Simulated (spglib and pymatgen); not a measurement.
# K2Ag2GeSe4 in Fddd

```cif
data_Ag16Ge8K16Se32
_chemical_formula_sum 'K16 Ag16 Ge8 Se32'
_space_group_name_H-M_alt 'Fddd :1'
_space_group_IT_number 70
_space_group_name_Hall 'F 2 2 -1d'
_cell_length_a 6.71416
_cell_length_b 14.17283
_cell_length_c 22.15824
_cell_angle_alpha 90.000
_cell_angle_beta 90.000
_cell_angle_gamma 90.000
loop_
_atom_site_label
_atom_site_type_symbol
_atom_site_symmetry_multiplicity
_atom_site_Wyckoff_symbol
_atom_site_fract_x
_atom_site_fract_y
_atom_site_fract_z
_atom_site_occupancy
K1 K 16 g 0.00000 0.00000 0.31405 1
Ag1 Ag 16 g 0.00000 0.00000 0.07457 1
Ge1 Ge 8 b 0.50000 0.50000 0.50000 1
Se1 Se 32 h 0.30298 0.10542 0.06157 1
```

Problem. Do the factor-group analysis of the Γ-point phonons.

Solution. Point group mmm, 18 atoms in the primitive cell, 54 modes. Γ = 5Ag + 6B1g + 8B2g + 8B3g + 5Au + 6B1u + 8B2u + 8B3u. Acoustic: B1u + B2u + B3u. IR active: 5B1u + 7B2u + 7B3u. Raman active: 5Ag + 6B1g + 8B2g + 8B3g. Silent: 5Au. (Labels as in phonopy's character tables, standard setting.)

Coordinates from mp-1188845 of the Materials Project (computed, not measured). By spglib and pymatgen, symprec 0.01 Å.
